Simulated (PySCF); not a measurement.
B(All)(Cl)(H) (C3H6BCl), SMILES C=CCBCl.

Coordinates come from a ωB97X-D3(BJ)/def2-SVP optimisation. One conformer was computed; it need not be the lowest.

The numbers are results of TDDFT-LC-ωPBE/def2-SVPD (PySCF 2.14.0), not measurements.

Vertical excitations. Gas-phase values at a fixed geometry.

```csv
state,energy (eV),λ (nm),f,main pairs
S1,5.48,226,0.000,"HOMO→LUMO 49 %, HOMO−1→LUMO 46 %"
S2,6.70,185,0.010,"HOMO−1→LUMO 47 %, HOMO→LUMO 43 %"
S3,7.49,165,0.498,HOMO→LUMO+2 87 %
S4,7.68,161,0.008,"HOMO−3→LUMO 27 %, HOMO−2→LUMO 26 %, HOMO−5→LUMO 22 %, HOMO−4→LUMO 17 %"
S5,7.85,158,0.114,"HOMO−3→LUMO 55 %, HOMO−2→LUMO 32 %"
S6,7.87,158,0.025,"HOMO→LUMO+1 45 %, HOMO→LUMO+4 34 %"
S7,8.35,148,0.001,"HOMO−2→LUMO+2 52 %, HOMO−4→LUMO 8 %"
S8,8.43,147,0.006,"HOMO−4→LUMO 42 %, HOMO−5→LUMO 15 %, HOMO−6→LUMO 10 %, HOMO→LUMO+3 6 %"
S9,8.55,145,0.004,"HOMO→LUMO+3 55 %, HOMO→LUMO+7 14 %"
S10,8.60,144,0.044,"HOMO−1→LUMO+1 31 %, HOMO→LUMO+4 23 %, HOMO→LUMO+1 22 %, HOMO→LUMO+6 7 %"
T1,4.18,296,0,HOMO→LUMO+2 75 %
T2,5.02,247,0,"HOMO−1→LUMO 46 %, HOMO→LUMO 42 %"
T3,6.27,198,0,"HOMO→LUMO 37 %, HOMO−1→LUMO 33 %, HOMO−5→LUMO 12 %"
T4,6.65,186,0,"HOMO−3→LUMO 69 %, HOMO−2→LUMO 21 %"
```
Triplets are in the Tamm–Dancoff approximation, which puts them higher than full response would, so one can lie above its singlet here.
